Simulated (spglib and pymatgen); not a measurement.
```cif
data_Er4S4
_chemical_formula_sum 'Er4 S4'
_space_group_name_H-M_alt 'Fm-3m'
_space_group_IT_number 225
_space_group_name_Hall '-F 4 2 3'
_cell_length_a 5.43725
_cell_length_b 5.43725
_cell_length_c 5.43725
_cell_angle_alpha 90.000
_cell_angle_beta 90.000
_cell_angle_gamma 90.000
loop_
_atom_site_label
_atom_site_type_symbol
_atom_site_symmetry_multiplicity
_atom_site_Wyckoff_symbol
_atom_site_fract_x
_atom_site_fract_y
_atom_site_fract_z
_atom_site_occupancy
Er1 Er 4 a 0.00000 0.00000 0.00000 1
S1 S 4 b 0.50000 0.50000 0.50000 1
```

List the strongest reflections for Cu Kα radiation (λ = 1.54184 Å).

Simulated powder pattern, Cu Kα, λ = 1.54184 Å (kinematic, ideal powder, no thermal factors, no anomalous dispersion; the 30 strongest lines at most, above 1 %, up to 2θ = 90°):

```json
[
 {"2θ (°)": "28.43", "d (Å)": "3.139", "I/Imax (%)": "85", "hkl": "(111)"},
 {"2θ (°)": "32.95", "d (Å)": "2.719", "I/Imax (%)": "100", "hkl": "(200)"},
 {"2θ (°)": "47.28", "d (Å)": "1.922", "I/Imax (%)": "73", "hkl": "(220)"},
 {"2θ (°)": "56.10", "d (Å)": "1.639", "I/Imax (%)": "42", "hkl": "(311)"},
 {"2θ (°)": "58.83", "d (Å)": "1.570", "I/Imax (%)": "25", "hkl": "(222)"},
 {"2θ (°)": "69.10", "d (Å)": "1.359", "I/Imax (%)": "12", "hkl": "(400)"},
 {"2θ (°)": "76.34", "d (Å)": "1.247", "I/Imax (%)": "17", "hkl": "(331)"},
 {"2θ (°)": "78.70", "d (Å)": "1.216", "I/Imax (%)": "32", "hkl": "(420)"},
 {"2θ (°)": "87.99", "d (Å)": "1.110", "I/Imax (%)": "25", "hkl": "(422)"}
]
```

The structure is the DFT-relaxed one (GGA, GGA+U or r2SCAN) of Materials Project entry mp-1623. Analysis: spglib and pymatgen, 0.01 Å.
